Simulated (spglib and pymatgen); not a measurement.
Space group R32, hexagonal axes (No. 155); a = 7.221 Å, b = 7.221 Å, c = 8.790 Å, α = 90.00°, β = 90.00°, γ = 120.00°

```json
[
 {"atom": "Al", "site": "6c", "symmetry": "3.", "x": "0.0000", "y": "0.0000", "z": "0.2481"},
 {"atom": "Nb", "site": "9e", "symmetry": ".2", "x": "0.2538", "y": "0.2538", "z": "0.5000"},
 {"atom": "Mo", "site": "9d", "symmetry": ".2", "x": "0.0000", "y": "0.2497", "z": "0.0000"}
]
```

Task: Which lines does a powder of this crystal give with Cu Kα radiation (λ = 1.54184 Å)?

Result: Simulated powder pattern, Cu Kα, λ = 1.54184 Å (kinematic, ideal powder, no thermal factors, no anomalous dispersion; the 30 strongest lines at most, above 1 %, up to 2θ = 90°):

| 2θ (°) | d (Å) | I/Imax (%) | hkl |
|---|---|---|---|
| 24.66 | 3.610 | 24 | (1 1 -2 0) |
| 24.76 | 3.596 | 21 | (0 1 -1 2) |
| 35.23 | 2.548 | 28 | (2 0 -2 2) |
| 39.48 | 2.283 | 97 | (2 1 -3 1) |
| 39.61 | 2.275 | 100 | (1 1 -2 3) |
| 43.41 | 2.085 | 17 | (3 0 -3 0) |
| 43.47 | 2.082 | 30 | (1 2 -3 2) |
| 43.66 | 2.073 | 15 | (1 0 -1 4) |
| 50.56 | 1.805 | 3.1 | (2 2 -4 0) |
| 50.78 | 1.798 | 3.0 | (0 2 -2 4) |
| 57.09 | 1.613 | 4.5 | (3 1 -4 2) |
| 57.24 | 1.609 | 4.0 | (2 1 -3 4) |
| 63.12 | 1.473 | 22 | (0 4 -4 2) |
| 63.50 | 1.465 | 7.2 | (0006) |
| 65.98 | 1.416 | 21 | (3 2 -5 1) |
| 66.26 | 1.411 | 20 | (1 2 -3 5) |
| 68.79 | 1.365 | 6.8 | (4 1 -5 0) |
| 68.84 | 1.364 | 7.8 | (2 3 -5 2) |
| 68.98 | 1.361 | 7.7 | (1 3 -4 4) |
| 69.21 | 1.357 | 7.6 | (1 1 -2 6) |
| 74.48 | 1.274 | 20 | (4 0 -4 4) |
| 79.84 | 1.201 | 1.7 | (3 2 -5 4) |
| 80.06 | 1.199 | 1.9 | (3 0 -3 6)+(0 3 -3 6) |
| 84.98 | 1.141 | 4.3 | (4 2 -6 2) |
| 85.33 | 1.138 | 4.3 | (2 2 -4 6) |
| 87.57 | 1.114 | 11 | (5 1 -6 1) |
| 87.66 | 1.113 | 9.3 | (3 3 -6 3) |
| 87.83 | 1.112 | 10 | (2 3 -5 5) |
| 88.09 | 1.109 | 9.7 | (2 1 -3 7) |

Structure: Materials Project mp-1220636, relaxed with DFT. By spglib and pymatgen, symprec 0.01 Å.
